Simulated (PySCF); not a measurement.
A structure optimised at r2SCAN-D4/def2-SVP, used in a PySCF frequency run:

```
Ga
H 1 1.5724
C 1 1.9534 2 115.69
C 3 1.3459 1 120.89 2 0.00
H 4 1.0985 3 121.60 1 0.00
H 4 1.0993 5 115.56 3 -180.00
H 3 1.1003 4 117.17 5 180.00
C 1 1.9630 2 121.13 5 -180.00
H 8 1.1003 1 113.14 2 180.00
H 8 1.1031 9 108.40 1 122.49
H 8 1.1031 9 108.40 10 115.01
```
Charge 0, spin multiplicity 1.

Task: Write its SMILES, formula and point group.

Result: C=[CH][GaH][CH3], C3H7Ga, Cs

Task: What are its rotational constants (standard atomic weights)?

Result: 17.732, 2.5221, 2.2388 GHz
